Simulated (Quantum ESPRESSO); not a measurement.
Output of a Quantum ESPRESSO run (abridged):

```
     G-vector sticks info
     --------------------
     sticks:   dense  smooth     PW     G-vecs:    dense   smooth      PW
     Sum        1495    1189    349                80981    57983    9151

     bravais-lattice index     =            0
     lattice parameter (alat)  =      10.4019  a.u.
     unit-cell volume          =    1695.9186 (a.u.)^3
     number of atoms/cell      =           13
     number of atomic types    =            5
     number of electrons       =        92.00
     number of Kohn-Sham states=           55
     kinetic-energy cutoff     =      40.0000  Ry
     charge density cutoff     =     200.0000  Ry
     scf convergence threshold =      1.0E-10
     mixing beta               =       0.4000
     number of iterations used =            8  plain     mixing
     Exchange-correlation= SLA  PW   PSX  PSC
                           (   1   4  10   8   0   0   0)

     crystal axes: (cart. coord. in units of alat)
               a(1) = (   1.000000   0.000000   0.000000 )
               a(2) = (   0.499722   0.866263   0.000000 )
               a(3) = (   0.000558   0.000421   1.739469 )

     reciprocal axes: (cart. coord. in units 2 pi/alat)
               b(1) = (  1.000000 -0.576871 -0.000182 )
               b(2) = (  0.000000  1.154384 -0.000279 )
               b(3) = (  0.000000  0.000000  0.574888 )

     ./cs_pbesol_v1.uspp.F.UPF
     Pseudo is Ultrasoft + core correction, Zval =  9.0
     Using radial grid of  905 points,  6 beta functions with:
     Q(r) pseudized with  6 coefficients,  rinner =    1.500   1.500   1.500
                                                       1.500   1.500

     ./mg_pbesol_v1.4.uspp.F.UPF
     Pseudo is Ultrasoft, Zval = 10.0
     Using radial grid of  821 points,  7 beta functions with:
     Q(r) pseudized with  8 coefficients,  rinner =    1.200   1.200   1.200
                                                       1.200   1.200

   [... lines left out ...]
         6        O      tau(   6) = (   0.4987628   0.2898537   1.5125556  )
         7        O      tau(   7) = (   0.8417758   0.3562368   0.6229735  )
         8        O      tau(   8) = (   1.2700727   0.5524106   0.6223473  )
         9        O      tau(   9) = (   0.9988290   0.5779575   0.2315234  )
        10        O      tau(  10) = (   0.2392343   0.2382044   1.1076767  )
        11        O      tau(  11) = (   0.5871826   0.5413536   1.1091552  )
        12        O      tau(  12) = (   0.6759236   0.0878393   1.1109643  )
        13        O      tau(  13) = (   0.8862255   0.8251970   0.6230083  )

     number of k points=    56  Gaussian smearing, width (Ry)=  0.0015
                       cart. coord. in units 2pi/alat
        k(    1) = (   0.0000000   0.0000000   0.0000000), wk =   0.0185185
        k(    2) = (   0.0000000   0.0000000   0.1916293), wk =   0.0370370
        k(    3) = (   0.0000000   0.1923973  -0.0000465), wk =   0.0370370
   [... 53 lines left out ...]

     Dense  grid:    80981 G-vectors     FFT dimensions: (  48,  48,  81)

     Smooth grid:    57983 G-vectors     FFT dimensions: (  45,  45,  75)

     Initial potential from superposition of free atoms

     starting charge      90.6617, renormalised to      92.0000
     Self-consistent Calculation

     iteration #  1     ecut=    40.00 Ry     beta= 0.40
     Davidson diagonalization with overlap
     ethr =  1.00E-02,  avg # of iterations =  3.9

     total energy              =    -661.63190731 Ry
     estimated scf accuracy    <       2.41582615 Ry

     iteration #  2     ecut=    40.00 Ry     beta= 0.40
     Davidson diagonalization with overlap
     ethr =  2.63E-03,  avg # of iterations =  2.0

     total energy              =    -662.22227112 Ry
     estimated scf accuracy    <       0.17719346 Ry

     iteration #  3     ecut=    40.00 Ry     beta= 0.40
     Davidson diagonalization with overlap
     ethr =  1.93E-04,  avg # of iterations =  8.1

     total energy              =    -662.22738026 Ry
     estimated scf accuracy    <       0.04027985 Ry

   [... 11 blocks of this kind left out ...]

     iteration # 15     ecut=    40.00 Ry     beta= 0.40
     Davidson diagonalization with overlap
     ethr =  1.69E-13,  avg # of iterations =  4.6

     total energy              =    -662.23144504 Ry
     estimated scf accuracy    <          1.4E-10 Ry

     iteration # 16     ecut=    40.00 Ry     beta= 0.40
     Davidson diagonalization with overlap
     ethr =  1.52E-13,  avg # of iterations =  2.0
     End of self-consistent calculation

          k = 0.0000 0.0000 0.0000 (  7273 PWs)   bands (ev):

   -71.1854 -38.1961 -38.1312 -38.1309 -26.4455 -26.4451 -26.4138 -26.4134
   -26.3984 -17.7383 -17.0843 -16.7592 -15.3645 -15.3629 -15.0126 -14.8984
   -14.8961 -14.2933  -8.0862  -5.4963  -3.9041  -3.8958  -3.6227  -3.4745
    -3.4740  -2.8313  -2.8294  -2.6853  -2.3767  -1.5571  -0.6149  -0.6056
    -0.2345  -0.2300  -0.1740   0.4325   0.4375   0.4731   0.8016   0.8032
     0.8433   1.5653   1.5674   2.0371   2.1952   2.1974   5.8092   6.5508
     6.5633   7.3133   9.2564   9.6983  10.1783  10.1789  10.2049

          k = 0.0000 0.0000 0.1916 (  7278 PWs)   bands (ev):

   -71.1854 -38.1961 -38.1312 -38.1309 -26.4455 -26.4451 -26.4138 -26.4134
   -26.3984 -17.7376 -17.0878 -16.7561 -15.3645 -15.3629 -15.0129 -14.8984
   -14.8961 -14.2935  -8.0858  -5.4961  -3.9029  -3.8934  -3.6314  -3.4871
    -3.4763  -2.8258  -2.8179  -2.6704  -2.3778  -1.5608  -0.6140  -0.6046
    -0.2384  -0.2338  -0.1477   0.4346   0.4407   0.4596   0.7867   0.7919
     0.8015   1.5598   1.5745   2.0618   2.1989   2.2190   5.7368   6.5423
     6.5575   7.6918   8.6401   9.8715  10.2136  10.2297  10.4816

   [... 54 blocks of this kind left out ...]

     the Fermi energy is     5.5958 ev

!    total energy              =    -662.23144504 Ry
     estimated scf accuracy    <          8.9E-13 Ry
     smearing contrib. (-TS)   =      -0.00000000 Ry
     internal energy E=F+TS    =    -662.23144504 Ry

     The total energy is F=E-TS. E is the sum of the following terms:
     one-electron contribution =    -594.24650415 Ry
     hartree contribution      =     332.49504061 Ry
     xc contribution           =    -160.05909545 Ry
     ewald contribution        =    -240.42088605 Ry

     convergence has been achieved in  16 iterations

     Forces acting on atoms (cartesian axes, Ry/au):

     atom    1 type  1   force =    -0.00001629   -0.00003527    0.00049233
     atom    2 type  2   force =    -0.00005660    0.00000604   -0.00357041
     atom    3 type  3   force =     0.00004608    0.00001286    0.02414318
     atom    4 type  4   force =    -0.00018817   -0.00010734   -0.00714945
     atom    5 type  4   force =     0.00008860   -0.00000743    0.00290770
     atom    6 type  5   force =     0.00023534   -0.00010041   -0.07788636
     atom    7 type  5   force =     0.01615184    0.02962152   -0.00983956
     atom    8 type  5   force =    -0.03354881   -0.00086114   -0.00966063
     atom    9 type  5   force =     0.00003655    0.00002282    0.07491318
     atom   10 type  5   force =     0.03249953   -0.00482322    0.00507911
     atom   11 type  5   force =    -0.02055607   -0.02583958    0.00514881
     atom   12 type  5   force =    -0.01208344    0.03074049    0.00512978
     atom   13 type  5   force =     0.01739144   -0.02862935   -0.00970766

     Total force =     0.139084     Total SCF correction =     0.000002

          total   stress  (Ry/bohr**3)                   (kbar)     P=      -78.18
  -0.00051706   0.00000034   0.00000083          -76.06        0.05        0.12
   0.00000034  -0.00051767   0.00000001            0.05      -76.15        0.00
   0.00000083   0.00000001  -0.00055969            0.12        0.00      -82.33

   JOB DONE.
```

Q: Reconstruct the input of this run.

A: Other spellings and defaults could give the same log, and not every line can be read from it. The input that was run (DFT, PBEsol, plane waves, GBRV 1.5 ultrasoft (PBESOL) pseudopotentials):

```fortran
&control
 calculation = 'scf',
 prefix = 'csmgsb(po4)2',
 outdir = './work',
 pseudo_dir = './',
 tprnfor = .true.,
 tstress = .true.,
/
&system
 ibrav = 0,
 nat = 13,
 ntyp = 5,
 ecutwfc = 40,
 ecutrho = 200,
 occupations = 'smearing',
 smearing = 'gaussian',
 degauss = 0.00147,
/
&electrons
 conv_thr = 1e-10,
 mixing_beta = 0.4,
/
ATOMIC_SPECIES
Cs   132.9055  cs_pbesol_v1.uspp.F.UPF
Mg    24.3050  mg_pbesol_v1.4.uspp.F.UPF
Sb   121.7600  sb_pbesol_v1.4.uspp.F.UPF
P     30.9738  p_pbesol_v1.5.uspp.F.UPF
O     15.9990  o_pbesol_v1.2.uspp.F.UPF
ATOMIC_POSITIONS angstrom
Cs    5.500519044    0.000978187    0.101397365
Mg    2.747189508    1.592699803    3.907772103
Sb    5.503222158    0.001735341    5.005812690
P     5.500122563    3.181185697    2.813657193
P     2.753458494    1.592732506    6.802815283
O     2.745414782    1.595485040    8.325786470
O     4.633512932    1.960887672    3.429126751
O     6.991051770    3.040716510    3.425679815
O     5.498004406    3.181337890    1.274408808
O     1.316853372    1.311184316    6.097150901
O     3.232117211    2.979853569    6.105289500
O     3.720587634    0.483506832    6.115247315
O     4.878183724    4.542255689    3.429318247
K_POINTS automatic
6 6 3  0 0 0
CELL_PARAMETERS angstrom
   5.504450000     0.000000000     0.000000000
   2.750696000     4.768302000     0.000000000
   0.003074000     0.002316000     9.574822000
```

The starting cell comes from a database of computed structures (which also holds hypothetical and non-ambient phases and stackings), without a prior relaxation at this level. Its lattice was rescaled by a random factor within 2.5 % of one. With a pressure of about -8 GPa the cell is away from its equilibrium volume at this level. Forces in this geometry exceed 1 eV/Å.
